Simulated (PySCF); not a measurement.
Gas-phase reaction: 2 NH + SiH4 ⇌ HSiNH2 + NH3

Computed with PySCF and rigid-rotor harmonic-oscillator thermochemistry at 1 bar. † marks an energy on the PBE0/def2-TZVP geometry and frequencies; other levels use their own. MP2 freezes the core. 6-31G* has spherical d functions here. Open shells (unrestricted): NH (multiplicity 3); the rest are closed-shell singlets. B3LYP is the form with VWN-RPA correlation. HSiNH2: computed as isolated molecules; such fragments, hydroxides, amides, oligomers or adducts are transient or little studied in the gas. MP2 isn't extrapolated to the basis-set limit.

PBE0/def2-SVP† gives ΔH°(298 K) = -651 kJ.

Task: What do r2SCAN/def2-TZVP†, MP2/def2-SVP†, B3LYP/6-31G* give?

Result: r2SCAN/def2-TZVP†: -638 kJ; MP2/def2-SVP†: -639 kJ; B3LYP/6-31G*: -618 kJ. For scale, ΔH°(298 K) is -651 kJ at this level, -680 kJ at ωB97M-V/def2-TZVP†, and runs from -977 to -283 kJ over the 20 levels computed.
